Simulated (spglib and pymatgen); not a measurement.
## Ba3PrIr2O9 structure problem

Space group P6₃/mmc (No. 194); a = 6.0278 Å, b = 6.0278 Å, c = 15.0334 Å, α = 90.00°, β = 90.00°, γ = 120.00°

```tsv
atom	site	symmetry	x	y	z
Ba	4f	3m.	0.3333	0.6667	0.0980
Ba	2b	-6m2	0.0000	0.0000	0.2500
Pr	2a	-3m.	0.0000	0.0000	0.0000
Ir	4f	3m.	0.6667	0.3333	0.1665
O	12k	.m.	0.3589	0.1794	0.0906
O	6h	mm2	0.5092	0.0184	0.2500
```

Primitive lattice vectors (Å):
```
 6.0278   0.0000   0.0000
-3.0139   5.2202   0.0000
 0.0000   0.0000  15.0334
```

**Question.** Compute the reciprocal basis b1, b2, b3 (a_i·b_j = 2π δ_ij).

**Answer.** rows in 1/Å:
```
1.0424  0.6018  0.0000
0.0000  1.2036  0.0000
0.0000  0.0000  0.4179
```

Zone volume 0.5244 Å⁻³.

**Question.** How many irreducible k-points remain of a Γ-centred 7×7×3 mesh, with time reversal?

**Answer.** 16 of 147.

Coordinates from mp-1214562 of the Materials Project (computed, not measured). Analysis: spglib and pymatgen, 0.01 Å.
